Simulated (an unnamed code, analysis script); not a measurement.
# Calculated records

```
! title: Fixed-spin-moment curve of YCo4B
! method: PBE, PAW set soft_2; collinear runs at fixed total moment and in a field on the spins (and 4 further levels or steps)
! program: the unnamed code and analysis script 1
! settings of one run: cutoff 420 eV, 9×9×6 k-mesh, Fermi-Dirac occupations, smearing width 0.05 eV
! notes: Among the fixed moments, E(M) falls 499 meV below the state without spin and is lowest near 8 μB on this grid.
! state of the free run: ferromagnetic
! net moment of the free run: 7.41 μB
! energy of the free run from the state without spin: -517 meV a cell
! lowest of the fixed moments tried: M = 8 μB, -499 meV
! dM/dB between 0 and 300 T: 0.536 μB a cell per 1000 T
CELL_PARAMETERS angstrom
5.02000 0.00000 0.00000
-2.51000 4.34745 0.00000
0.00000 0.00000 6.89300
ATOMIC_POSITIONS crystal
Y 0.00000 0.00000 0.50000
Y 0.00000 0.00000 0.00000
Co 0.33333 0.66667 0.00000
Co 0.66667 0.33333 0.00000
Co 0.50000 0.00000 0.28300
Co 0.50000 0.50000 0.28300
Co 0.00000 0.50000 0.28300
Co 0.00000 0.50000 0.71700
Co 0.50000 0.50000 0.71700
Co 0.50000 0.00000 0.71700
B 0.33333 0.66667 0.50000
B 0.66667 0.33333 0.50000
```

Wall times in the study that this comes from, which may hold more runs than are used here (unnamed code, YCo4B, 12 atoms, cutoff 420 eV), on shared hosts:

| run | level | k-mesh | hardware | runs | wall time |
| --- | --- | --- | --- | --- | --- |
| SCF | PBE, spin-polarised | 8×8×6 | 1 thread of Arm Neoverse V2 | 1 | 2.7 min |
| SCF, from a saved state | PBE, spin-polarised | 9×9×6 | 2 threads of Arm Neoverse V2 | 1 | 52 s |
| SCF | PBE | 9×9×6 | 1 thread of Arm Neoverse V2 | 2 | 32 to 33 s each |
| SCF (stopped at its time limit) | PBE, spin-polarised | 9×9×6 | 1 thread of Arm Neoverse V2 | 1 | 10 min |
| SCF | PBE, spin-polarised | 9×9×6 | 1 thread of Arm Neoverse V2 | 12 | 2.5 to 5.1 min each |
| SCF (altered settings) | PBE, spin-polarised | 9×9×6 | 2 threads of Arm Neoverse V2 | 1 | 2.2 min |

Each time is that of one step. Some steps read the files of earlier runs, which need not all be listed here.

[Logs and program files are shortened in this print: banners, set-up blocks, solver, clock and traceback lines can be left out without a mark of their own.]

[Logs are printed without paths, hosts, clocks, repeated set-up lines and the standing remarks that a program may print on its own settings, such as how far it seeks lower states.]

[Hosts, paths, dates, database ids (printed as entryN), source tags and the programs' standing remarks are cut or masked in the printed files.]
